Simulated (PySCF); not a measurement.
Gas-phase reaction: SnF₂ + 2 H₂ ⇌ SnH₃F + HF

Energies from PySCF (xtb for GFN2), thermal terms from the rigid-rotor harmonic-oscillator model, ideal gas at 1 bar. † marks an energy on the PBE0/def2-TZVP geometry and frequencies; other levels use their own. CCSD(T) freezes the core. All species are closed-shell singlets. Sn: scalar-relativistic def2 core potential, no spin-orbit coupling. SnH₃F: computed as isolated molecules; such fragments, hydroxides, amides, oligomers or adducts are transient or little studied in the gas. CCSD(T) isn't extrapolated to the basis-set limit; its ΔH°(298 K) is 70.3 kJ in def2-SVP and 76.7 kJ in def2-TZVPP. The harmonic model lacks anharmonicity and excited electronic states, which grow with temperature; levels with a mode under 35 cm⁻¹ are left out.

```json
[
 {"level": "CCSD(T)/def2-TZVPP†", "ΔE electronic, kJ": "64", "ΔH°(298 K), kJ": "77", "ΔS°(298 K), J/K": "-105", "ΔG°(1800 K), kJ": "275"},
 {"level": "GFN2-xTB", "ΔE electronic, kJ": "224", "ΔH°(298 K), kJ": "237", "ΔS°(298 K), J/K": "-111", "ΔG°(1800 K), kJ": "443"},
 {"level": "HF/def2-TZVP†", "ΔE electronic, kJ": "55", "ΔH°(298 K), kJ": "68", "ΔS°(298 K), J/K": "-105", "ΔG°(1800 K), kJ": "266"},
 {"level": "M06-2X/def2-TZVP†", "ΔE electronic, kJ": "95", "ΔH°(298 K), kJ": "108", "ΔS°(298 K), J/K": "-105", "ΔG°(1800 K), kJ": "306"},
 {"level": "PBE0/def2-QZVP†", "ΔE electronic, kJ": "70", "ΔH°(298 K), kJ": "83", "ΔS°(298 K), J/K": "-105", "ΔG°(1800 K), kJ": "281"},
 {"level": "r2SCAN/def2-TZVP†", "ΔE electronic, kJ": "95", "ΔH°(298 K), kJ": "108", "ΔS°(298 K), J/K": "-105", "ΔG°(1800 K), kJ": "306"},
 {"level": "ωB97M-V/def2-TZVP†", "ΔE electronic, kJ": "83", "ΔH°(298 K), kJ": "96", "ΔS°(298 K), J/K": "-105", "ΔG°(1800 K), kJ": "294"}
]
```
ΔH° is lowest at HF/def2-TZVP† and highest at GFN2-xTB. No reference value is set beside these.
